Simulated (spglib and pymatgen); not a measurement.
# K(WO3)6 in P-31m

Space group P-31m (No. 162); a = 7.4319 Å, b = 7.4319 Å, c = 7.5764 Å, α = 90.00°, β = 90.00°, γ = 120.00°

```csv
atom,site,symmetry,x,y,z
K,1b,-3.m,0.0000,0.0000,0.5000
W,6k,..m,0.5237,0.5237,0.2495
O,3g,..2/m,0.5000,0.5000,0.5000
O,3f,..2/m,0.0000,0.5000,0.0000
O,12l,1,0.2155,0.4232,0.2520
```

Question: Do the factor-group analysis of the Γ-point phonons.

Answer: Point group -3m, 25 atoms in the primitive cell, 75 modes. Γ = 5A1g + 4A2g + 9Eg + 6A1u + 10A2u + 16Eu. Acoustic: A2u + Eu. IR active: 9A2u + 15Eu. Raman active: 5A1g + 9Eg. Silent: 4A2g + 6A1u. (Labels as in phonopy's character tables, standard setting.)

The structure is the DFT-relaxed one (GGA, GGA+U or r2SCAN) of Materials Project entry mp-675140. By spglib and pymatgen, symprec 0.01 Å.
